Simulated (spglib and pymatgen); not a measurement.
Simulated powder pattern, Cu Kα1, λ = 1.54056 Å (kinematic, ideal powder, no thermal factors, no anomalous dispersion; the 14 strongest lines at most, above 1 %, up to 2θ = 90°):

```tsv
2θ (°)	I/Imax (%)
18.62	76
23.16	39
37.75	10
40.32	100
41.45	22
43.35	11
43.84	19
44.19	38
51.62	8.8
52.01	15
56.13	11
64.99	12
70.57	19
85.23	15
```

Pick the candidate that matches the pattern.
A) GaSb, F-43m (No. 216), a = b = c = 6.1372 Å, α = β = γ = 90.00°
B) GaP, F-43m (No. 216), a = b = c = 5.4516 Å, α = β = γ = 90.00°
C) Ga3Re, P4₂/mnm (No. 136), a = b = 6.4756 Å, c = 7.0279 Å, α = β = γ = 90.00°
D) ReF7, P-1 (No. 2), a = 5.0583 Å, b = 5.0961 Å, c = 9.1488 Å, α = 91.07°, β = 93.16°, γ = 114.33°

C, Ga3Re, P4₂/mnm (No. 136), a = b = 6.4756 Å, c = 7.0279 Å, α = β = γ = 90.00°

Other candidates: GaSb, DFT-relaxed, Materials Project mp-1156; ReF7, DFT-relaxed, Materials Project mp-643265; GaP, DFT-relaxed, Materials Project mp-2490.

The structure is the DFT-relaxed one (GGA, GGA+U or r2SCAN) of Materials Project entry mp-1188393. (spglib and pymatgen; tolerance 0.01 Å.)
